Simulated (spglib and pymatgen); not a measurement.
Simulated powder pattern, Cu Kα, λ = 1.54184 Å (kinematic, ideal powder, no thermal factors, no anomalous dispersion; the 14 strongest lines at most, above 1 %, up to 2θ = 90°):

```
2θ (°)  I/Imax (%)
------  ----------
20.23           43
24.83           33
32.23           36
32.24           27
35.40           66
36.91           26
39.74           28
41.11           78
41.12          100
48.62           45
63.57           22
64.54           28
67.43           23
73.06           25
```

Q: Which structure gives this pattern?
A) Ca(CdP)2, P-3m1 (No. 164), a = b = 4.2923 Å, c = 7.0555 Å, α = β = 90.00°, γ = 120.00°
B) Ca(CdAu2)2, I4/mmm (No. 139), a = b = 7.1721 Å, c = 5.5525 Å, α = β = γ = 90.00°
C) CaCd3O4, Cmmm (No. 65), a = 6.6673 Å, b = 9.4678 Å, c = 3.3705 Å, α = β = γ = 90.00°
D) Ca4Cd3Au5, Pm (No. 6), a = 7.4100 Å, b = 4.2507 Å, c = 8.8558 Å, α = γ = 90.00°, β = 90.27°

A: B, Ca(CdAu2)2, I4/mmm (No. 139), a = b = 7.1721 Å, c = 5.5525 Å, α = β = γ = 90.00°

Other candidates: Ca(CdP)2, DFT-relaxed, Materials Project mp-9570; Ca4Cd3Au5, DFT-relaxed, Materials Project mp-1227574; CaCd3O4, DFT-relaxed, Materials Project mp-760403.

Structure: Materials Project mp-1078064, relaxed with DFT. Worked out with spglib and pymatgen to 0.01 Å.
